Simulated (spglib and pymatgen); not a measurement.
Nd(AlAu)$_{2}$ in P4/nmm

```cif
data_Al4Au4Nd2
_chemical_formula_sum 'Nd2 Al4 Au4'
_space_group_name_H-M_alt 'P4/nmm :1'
_space_group_IT_number 129
_space_group_name_Hall 'P 4ab 2ab -1ab'
_cell_length_a 4.38716
_cell_length_b 4.38716
_cell_length_c 10.46801
_cell_angle_alpha 90.000
_cell_angle_beta 90.000
_cell_angle_gamma 90.000
loop_
_space_group_symop_operation_xyz
  'x, y, z'
  '-y+1/2, x+1/2, z'
  '-x, -y, z'
  'y+1/2, -x+1/2, z'
  'x+1/2, -y+1/2, -z'
  '-y, -x, -z'
  '-x+1/2, y+1/2, -z'
  'y, x, -z'
  '-x+1/2, -y+1/2, -z'
  'y, -x, -z'
  'x+1/2, y+1/2, -z'
  '-y, x, -z'
  '-x, y, z'
  'y+1/2, x+1/2, z'
  'x, -y, z'
  '-y+1/2, -x+1/2, z'
loop_
_atom_site_label
_atom_site_type_symbol
_atom_site_symmetry_multiplicity
_atom_site_Wyckoff_symbol
_atom_site_fract_x
_atom_site_fract_y
_atom_site_fract_z
_atom_site_occupancy
Nd1 Nd 2 c 0.00000 0.50000 0.24868 1
Al1 Al 2 b 0.50000 0.50000 0.50000 1
Al2 Al 2 c 0.50000 0.00000 0.13123 1
Au1 Au 2 a 0.00000 0.00000 0.00000 1
Au2 Au 2 c 0.50000 0.00000 0.37032 1
```

Problem. Describe the stacking of atomic layers parallel to (100) and the surface mesh of an ideal cut.

Solution. Surface mesh 4.387 Å × 10.468 Å, angle 90.0°, area 45.92 Å². The stacking repeats (up to a lateral shift) every 4.387 Å. Layers (atoms within 0.1 Å grouped), per mesh:

```
layer  height (Å)       atoms  gap to next (Å)
-----  ----------  ----------  ---------------
1            0.00  Al2 Au2 Nd             2.19
2            2.19  Al2 Au2 Nd             2.19
```

Coordinates from mp-1078947 of the Materials Project (computed, not measured). By spglib and pymatgen, symprec 0.01 Å.
